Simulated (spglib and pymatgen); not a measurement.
This cell was written in a non-standard basis with a shifted origin.

```
YZrSb
1.0
    6.41708    -2.13903    -8.32324
    0.00000    -4.27805     0.00000
   -2.13903    -2.13903    -8.32324
Sb Y Zr
4 4 4
Direct
  0.96466   0.51538   0.66336
  0.46466   0.51538   0.16336
  0.59756   0.24958   0.56206
  0.09756   0.24958   0.06206
  0.69293   0.05883   0.84818
  0.36928   0.70613   0.87723
  0.86928   0.70613   0.37723
  0.19293   0.05883   0.34818
  0.53111   0.88248   0.36271
  0.28111   0.38248   0.61271
  0.03111   0.88248   0.86271
  0.78111   0.38248   0.11271
```

Question: Reduce this cell to its standard setting and name the space group.

Answer: Tetragonal, point group 4/mmm, Pearson symbol tI12; the primitive cell holds 6 atoms. Sites, in one of the equivalent choices of origin:

Space group I4/mmm (No. 139); a = 4.2781 Å, b = 4.2781 Å, c = 16.6465 Å, α = 90.00°, β = 90.00°, γ = 90.00°

```csv
atom,site,symmetry,x,y,z
Y,4e,4mm,0.0000,0.0000,0.3236
Zr,4c,mmm.,0.0000,0.5000,0.0000
Sb,4e,4mm,0.0000,0.0000,0.1329
```

Coordinates from mp-31438 of the Materials Project (computed, not measured). (spglib and pymatgen; tolerance 0.01 Å.)
